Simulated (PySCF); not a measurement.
Ligand exchange on a metal centre used in film growth or etching (Sc N(CH3)2-Br). All species are isolated molecules in the gas phase. One relaxed conformer stands for each flexible species; it need not be the lowest.

Computed with TPSSh-D3(BJ)/def2-TZVP // PBE-D3(BJ)/def2-SVP (PySCF 2.14.0). All candidates: neutral, multiplicity 1. 

```
Item             Result
-------------  --------
HOMO           -7.93 eV
LUMO           -3.73 eV
HOMO–LUMO gap   4.20 eV
```

Task: Which member has these values?
(A) [Sc(Br)3]
(B) [Sc(N(CH3)2)(Br)2]
(C) [Sc(N(CH3)2)2(Br)]

Result: A, [Sc(Br)3]. The others give [Sc(N(CH3)2)2(Br)]: -5.63 eV, -1.94 eV, 3.70 eV; [Sc(N(CH3)2)(Br)2]: -6.40 eV, -2.75 eV, 3.65 eV
